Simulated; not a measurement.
**Habitual settings against a tight run: TaRu3C (Pm-3m, 5 atoms in the cell)**

Self-consistent single point.

```yaml
crystal:
  lattice:
    - [4.11644, 0.00000, 0.00000]
    - [0.00000, 4.11644, 0.00000]
    - [0.00000, 0.00000, 4.11644]
  atoms:
    - { symbol: Ta, position: [0.00000, 0.00000, 0.00000] }
    - { symbol: Ru, position: [0.00000, 0.50000, 0.50000] }
    - { symbol: Ru, position: [0.50000, 0.00000, 0.50000] }
    - { symbol: Ru, position: [0.50000, 0.50000, 0.00000] }
    - { symbol: C, position: [0.50000, 0.50000, 0.50000] }
```

Method: PBEsol, default PAW files made with PBE (plane waves).

Base settings: basis.ecutwfc = 420 eV; kpoints.mp_grid.grid = 8 8 8; hamiltonian.xc = pbesol; hamiltonian.pseudopotentials = {kind: paw} (the program's default PAW files); scf.occupations.method = fermi_dirac; scf.occupations.width = 0.1 eV.

Tight run (finer mesh or higher cutoff; not a proven limit): basis.ecutwfc: 420 eV → 590 eV; kpoints.mp_grid.grid: 8 8 8 → 11 11 11; scf.convergence.dr2_threshold: default (1e-07 eV) → 1e-09 eV. It gave Fermi level (on the code's own zero) 19.94 eV; pressure -21.29 GPa.

Quick runs, as changes from the base:
- A: the base itself
- B: basis.ecutwfc: 420 eV → 250 eV; kpoints.mp_grid.grid: 8 8 8 → 1 1 1; scf.occupations.width: 0.1 eV → 0.136 eV; scf.convergence.dr2_threshold: default (1e-07 eV) → 0.001 eV
- C: basis.ecutwfc: 420 eV → 210 eV; kpoints.mp_grid.grid: 8 8 8 → 4 4 4
- D: basis.ecutwfc: 420 eV → 295 eV; kpoints.mp_grid.grid: 8 8 8 → 4 4 4; scf.occupations.method: fermi_dirac → methfessel_paxton; scf.occupations.width: 0.1 eV → 0.136 eV; kpoints.mp_grid.shift: default → 0.5 0.5 0.5; scf.convergence.dr2_threshold: default (1e-07 eV) → 0.001 eV
- E: basis.ecutwfc: 420 eV → 210 eV; scf.occupations.method: fermi_dirac → methfessel_paxton; scf.occupations.width: 0.1 eV → 0.272 eV
- F: basis.ecutwfc: 420 eV → 250 eV; kpoints.mp_grid.grid: 8 8 8 → 3 3 3; scf.occupations.method: fermi_dirac → methfessel_paxton; scf.occupations.width: 0.1 eV → 0.136 eV

Energies are extrapolated to zero smearing width, which holds to low order in the width alone.

The count of work is k-points × plane waves × bands × iterations; it is no time. 

Pressures in the table are the program's without its Pulay estimate, at a fixed set of plane waves; the tight run's value above holds the estimate.

The starting cell comes from a database of computed structures (which also holds hypothetical and non-ambient phases and stackings), without a prior relaxation at this level. Its lattice was rescaled by a random factor within 2.5 % of one. Spin polarisation is off. In the base run, with a pressure of about -21 GPa the cell is away from its equilibrium volume at this level.

| run | energy less tight (meV/atom) | pressure less tight (GPa) | count of work / tight |
|---|---|---|---|
| A | 2.2 | -0.09 | 0.28 |
| B | 2075.4 | -60.35 | 0.0037 |
| C | 4016.9 | -224.67 | 0.036 |
| D | 171.6 | -16.41 | 0.012 |
| E | 4120.6 | -229.49 | 0.13 |
| F | 944.5 | -71.36 | 0.017 |

Among the runs at the tight run's level, the energy misses run from 2.2 to 4120.6 meV/atom.

Keys are those of the program.
